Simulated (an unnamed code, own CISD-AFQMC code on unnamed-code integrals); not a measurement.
HAlClO, SMILES `[OH][Al-][Cl]` (excited triplet; H–O–Al–Cl torsion 95°) (charge -1, multiplicity 3). This triplet is an excited state, 1.94 eV above the relaxed singlet at the level frozen-core CCSD(T)/aug-cc-pVTZ // PBE0-D3(BJ)/def2-TZVPD (unnamed code).

Cartesian coordinates (Å):
```xyz
4

O     -1.0923     0.0509     0.3940
Al     0.3825     0.7878    -0.2373
Cl     2.2426    -0.3750     0.1255
H     -1.5328    -0.4636    -0.2822
```
Charge -1, spin multiplicity 3.

Frozen-core correlation energies in aug-cc-pVDZ at a geometry from PBE0-D3(BJ)/def2-TZVPD, on an HF energy of -776.97725 Ha (<S^2> = 2.00). Wave-function levels are from the unnamed code, the walk from an own CISD-AFQMC code on the unnamed code integrals (time step 0.005/Ha, trial state from CCSD amplitudes, largest double 0.02).

```tsv
level	correlation energy (mHa)
MP2	-402.4
CCSD	-421.3
CCSD(T)	-433.9
```

### Question
What correlation energy does phaseless AFQMC give, and where does it lie among these levels?

### Answer
-435.8 ± 0.4 mHa (one standard error). AFQMC minus each level: MP2 -33.4 mHa, CCSD -14.4 mHa, CCSD(T) -1.9 mHa.
